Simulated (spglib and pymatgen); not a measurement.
Pr(SiPt)₂ in I4/mmm

Space group I4/mmm (No. 139); a = 4.2615 Å, b = 4.2615 Å, c = 9.8965 Å, α = 90.00°, β = 90.00°, γ = 90.00°

```tsv
atom	site	symmetry	x	y	z
Pr	2a	4/mmm	0.0000	0.0000	0.0000
Si	4e	4mm	0.0000	0.0000	0.3775
Pt	4d	-4m2	0.0000	0.5000	0.2500
```

### Question
Generate every atomic position in the conventional cell.

### Answer
10 atoms, in fractional coordinates:

```tsv
atom	x	y	z
Pr	0.0000	0.0000	0.0000
Pr	0.5000	0.5000	0.5000
Si	0.0000	0.0000	0.3775
Si	0.0000	0.0000	0.6225
Si	0.5000	0.5000	0.1225
Si	0.5000	0.5000	0.8775
Pt	0.0000	0.5000	0.2500
Pt	0.0000	0.5000	0.7500
Pt	0.5000	0.0000	0.2500
Pt	0.5000	0.0000	0.7500
```

Structure: Materials Project mp-567338, relaxed with DFT. (spglib and pymatgen; tolerance 0.01 Å.)
